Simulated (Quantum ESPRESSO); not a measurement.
A self-consistent single point of KMgF₃ (P1, 5 atoms in the cell) with Quantum ESPRESSO.

Level of theory: PBEsol, GBRV 1.5 ultrasoft (PBESOL) pseudopotentials (plane waves; Quantum ESPRESSO).

```xyz
5
Lattice="3.9785 0.0000 0.0000 0.0000 3.9785 0.0000 0.0000 0.0000 3.9785" Properties=species:S:1:pos:R:3 pbc="T T T"
K      1.9754     2.0198     1.9961
Mg    -0.0073     0.0152    -0.0030
F      0.0238     1.9616     0.0116
F      1.9954    -0.0107    -0.0072
F     -0.0088    -0.0074     1.9810
```

Reference input (self-consistent single point, DFT, PBEsol, plane waves, GBRV 1.5 ultrasoft (PBESOL) pseudopotentials): ecutwfc = 40 Ry; ecutrho = 200 Ry; occupations = smearing; smearing = gaussian; degauss = 0.0036749 Ry; potentials = {K: k_pbesol_v1.4.uspp.F.UPF, Mg: mg_pbesol_v1.4.uspp.F.UPF, F: f_pbesol_v1.4.uspp.F.UPF}; K_POINTS = automatic 7 7 7 0 0 0; conv_thr = 1e-09 Ry. This run's input differs from it in these lines:

```diff
@@ -12,3 +12,3 @@
    ecutwfc = 40,
-   ecutrho = 200,
+   ecutrho = 120,
    occupations = 'smearing',
```

The program printed (abridged):

```
     Self-consistent Calculation

     iteration #  1     ecut=    40.00 Ry     beta= 0.70

     Threshold (ethr) on eigenvalues was too large:
     Diagonalizing with lowered threshold

     total energy              =    -328.20628448 Ry
     estimated scf accuracy    <       0.28260537 Ry

     iteration #  2     ecut=    40.00 Ry     beta= 0.70

     total energy              =    -328.27537314 Ry
     estimated scf accuracy    <       0.16342002 Ry

     iteration #  3     ecut=    40.00 Ry     beta= 0.70

     total energy              =    -328.31095395 Ry
     estimated scf accuracy    <       0.00276330 Ry

   [... 4 blocks of this kind left out ...]

     iteration #  8     ecut=    40.00 Ry     beta= 0.70

     total energy              =    -328.31193663 Ry
     estimated scf accuracy    <          1.1E-09 Ry

     iteration #  9     ecut=    40.00 Ry     beta= 0.70
     End of self-consistent calculation

     Number of k-points >= 100: set verbosity='high' to print the bands.

     the Fermi energy is     6.1503 ev

!    total energy              =    -328.31193663 Ry
     estimated scf accuracy    <          6.9E-11 Ry
     smearing contrib. (-TS)   =      -0.00000000 Ry
     internal energy E=F+TS    =    -328.31193663 Ry

     convergence has been achieved in   9 iterations

     Forces acting on atoms (cartesian axes, Ry/au):

     atom    1 type  1   force =     0.00105699   -0.00247013   -0.00080317
     atom    2 type  2   force =     0.00407347   -0.01195443   -0.00055982
     atom    3 type  3   force =    -0.00234542    0.01509193   -0.00187910
     atom    4 type  3   force =    -0.00356931   -0.00017555   -0.00005024
     atom    5 type  3   force =     0.00078427   -0.00049183    0.00329232

     Total force =     0.020711     Total SCF correction =     0.000002

          total   stress  (Ry/bohr**3)                   (kbar)     P=       -0.45
  -0.00000791   0.00000154  -0.00000017           -1.16        0.23       -0.02
   0.00000154   0.00000738   0.00000083            0.23        1.09        0.12
  -0.00000017   0.00000083  -0.00000871           -0.02        0.12       -1.28

   JOB DONE.
```

The run converged in 9 iterations. Against the reference run the free energy hardly moves (within 1 meV/atom), the pressure goes from -0.15 to -0.05 GPa, the largest force moves little (0.394 to 0.396 eV/Å) and the gap on the mesh moves little (7.206 to 7.216 eV). The full log also holds: “c_bands:  1 eigenvalues not converged”.

The starting cell comes from a database of computed structures (which also holds hypothetical and non-ambient phases and stackings), without a prior relaxation at this level. Its atoms were displaced at random from the sites of space group no. 221.

Cost on one core of a shared machine: roughly 80 s.
